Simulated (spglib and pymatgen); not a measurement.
```yaml
crystal:
  lattice:
    - [7.78443, 0.00000, 0.00000]
    - [-3.89221, 6.74151, 0.00000]
    - [0.00000, 0.00000, 3.66848]
  atoms:
    - { symbol: Zr, position: [0.23970, 0.00000, 0.50000] }
    - { symbol: Zr, position: [0.76030, 0.76030, 0.50000] }
    - { symbol: Zr, position: [0.00000, 0.23970, 0.50000] }
    - { symbol: Zr, position: [0.59753, 0.00000, 0.00000] }
    - { symbol: Zr, position: [0.40247, 0.40247, 0.00000] }
    - { symbol: Zr, position: [0.00000, 0.59753, 0.00000] }
    - { symbol: Ni, position: [0.00000, 0.00000, 0.00000] }
    - { symbol: Sb, position: [0.33333, 0.66667, 0.50000] }
    - { symbol: Sb, position: [0.66667, 0.33333, 0.50000] }
```

Question: Write the same structure as an XYZ file.

Answer: 
```xyz
9
Lattice="7.7844 0.0000 0.0000 -3.8922 6.7415 0.0000 0.0000 0.0000 3.6685" Properties=species:S:1:pos:R:3 pbc="T T T"
Zr     1.8659     0.0000     1.8342
Zr     2.9593     5.1256     1.8342
Zr    -0.9330     1.6159     1.8342
Zr     4.6514     0.0000     0.0000
Zr     1.5665     2.7133     0.0000
Zr    -2.3257     4.0283     0.0000
Ni     0.0000     0.0000     0.0000
Sb     0.0000     4.4943     1.8342
Sb     3.8922     2.2472     1.8342
```

Coordinates from mp-1206964 of the Materials Project (computed, not measured). (spglib and pymatgen; tolerance 0.01 Å.)
